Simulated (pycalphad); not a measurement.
All values are pycalphad results on the COST 507 light-alloy database (1999) (1 atm), not direct measurements. The data set is of 1999 and partly superseded. Phase fractions are per mole of atoms. Kinetics are ignored, which matters at the lower temperatures.

Give the equilibrium state of Ti-3.91W (at.%) at 2050 K.

LIQUID, fraction 0.779, with 2.6 W at.%; BCC_A2, fraction 0.221, with 8.5 W at.%.

Give the equilibrium state of Ti-3.91W (at.%) at 770 K.

HCP_A3, fraction 0.950, with 0.03 W at.%; BCC_A2, fraction 0.050, with 78.0 W at.%.

BCC_A2 is bcc; HCP_A3 is hcp.
